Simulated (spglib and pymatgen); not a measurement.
## Hf(MnGe)6 in P6/mmm

Space group P6/mmm (No. 191); a = 5.0912 Å, b = 5.0912 Å, c = 8.1381 Å, α = 90.00°, β = 90.00°, γ = 120.00°

```json
[
 {"atom": "Hf", "site": "1a", "symmetry": "6/mmm", "x": "0.0000", "y": "0.0000", "z": "0.0000"},
 {"atom": "Mn", "site": "6i", "symmetry": "2mm", "x": "0.5000", "y": "0.5000", "z": "0.2500"},
 {"atom": "Ge", "site": "2e", "symmetry": "6mm", "x": "0.0000", "y": "0.0000", "z": "0.3370"},
 {"atom": "Ge", "site": "2c", "symmetry": "-6m2", "x": "0.3333", "y": "0.6667", "z": "0.0000"},
 {"atom": "Ge", "site": "2d", "symmetry": "-6m2", "x": "0.3333", "y": "0.6667", "z": "0.5000"}
]
```

All Hf atoms are moved by 0.15 Å along [111], the rest is kept.

Problem. Which space group has the crystal after this change?

Solution. Monoclinic, point group m (order 2, from 24), Pearson symbol mS26. Geometry alone; nothing is said of energy. Sites in one of the equivalent settings:

Space group Cm (No. 8); a = 5.0912 Å, b = 8.8182 Å, c = 8.1381 Å, α = β = γ = 90.00°

```csv
atom,site,symmetry,x,y,z
Hf,2a,m,0.0156,0.0000,0.0156
Mn,4b,1,0.7500,0.7500,0.7500
Mn,4b,1,0.2500,0.2500,0.2500
Mn,2a,m,0.0000,0.5000,0.7500
Mn,2a,m,0.0000,0.5000,0.2500
Ge,2a,m,0.0000,0.0000,0.6630
Ge,2a,m,0.0000,0.0000,0.3370
Ge,4b,1,0.0000,0.3333,0.0000
Ge,4b,1,0.5000,0.1667,0.5000
```

Structure: Materials Project mp-22018, relaxed with DFT. Analysis: spglib and pymatgen, 0.01 Å.
